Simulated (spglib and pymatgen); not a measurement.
Space group Cmcm (No. 63); a = 5.0253 Å, b = 8.5105 Å, c = 8.6766 Å, α = β = γ = 90.00°

| atom | site | symmetry | x | y | z |
|---|---|---|---|---|---|
| K | 4b | 2/m.. | 0.0000 | 0.5000 | 0.0000 |
| I | 4c | m2m | 0.0000 | 0.1598 | 0.2500 |

### Question
Do the factor-group analysis of the Γ-point phonons.

### Answer
Point group mmm, 4 atoms in the primitive cell, 12 modes. Γ = Ag + B1g + B3g + Au + 3B1u + 3B2u + 2B3u. Acoustic: B1u + B2u + B3u. IR active: 2B1u + 2B2u + B3u. Raman active: Ag + B1g + B3g. Silent: Au. (Labels as in phonopy's character tables, standard setting.)

### Question
Which tensor components does the point group allow?

### Answer
- Point group = mmm
- Centre of inversion = yes
- Chiral (Sohncke) group = no
- Spontaneous polarisation = forbidden
- Dielectric tensor = 3 independent; non-zero ε11, ε22, ε33
- Piezoelectric tensor = all zero
- Elastic tensor = 9 independent; non-zero C11, C12, C13, C22, C23, C33, C44, C55, C66

(Cartesian frame: a along x, b in the xy plane; Voigt indices.)

The structure is the DFT-relaxed one (GGA, GGA+U or r2SCAN) of Materials Project entry mp-1078836. (spglib and pymatgen; tolerance 0.01 Å.)
